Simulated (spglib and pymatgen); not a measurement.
```yaml
crystal:
  lattice:
    - [4.53407, 0.00000, 0.00000]
    - [0.00000, 4.53579, 0.00000]
    - [-0.05692, 0.00000, 4.53934]
  atoms:
    - { symbol: Co, position: [0.64359, 0.63821, 0.60395] }
    - { symbol: Co, position: [0.35641, 0.13821, 0.39605] }
    - { symbol: Co, position: [0.86440, 0.35934, 0.11767] }
    - { symbol: Co, position: [0.13560, 0.85934, 0.88233] }
    - { symbol: Si, position: [0.15633, 0.66001, 0.41238] }
    - { symbol: Si, position: [0.84367, 0.16001, 0.58762] }
    - { symbol: Ge, position: [0.33863, 0.34244, 0.90580] }
    - { symbol: Ge, position: [0.66137, 0.84244, 0.09420] }
```

Task: Compute the reciprocal basis b1, b2, b3 (a_i·b_j = 2π δ_ij).

Result: rows in 1/Å:
```
1.3858  0.0000  0.0174
0.0000  1.3852  0.0000
0.0000  0.0000  1.3842
```

Zone volume 2.657 Å⁻³.

Task: Reduce the Γ-centred 10×10×10 Monkhorst–Pack mesh by symmetry and time reversal: how many points are left?

Result: 312 of 1000.

Coordinates from mp-1226449 of the Materials Project (computed, not measured). (spglib and pymatgen; tolerance 0.01 Å.)
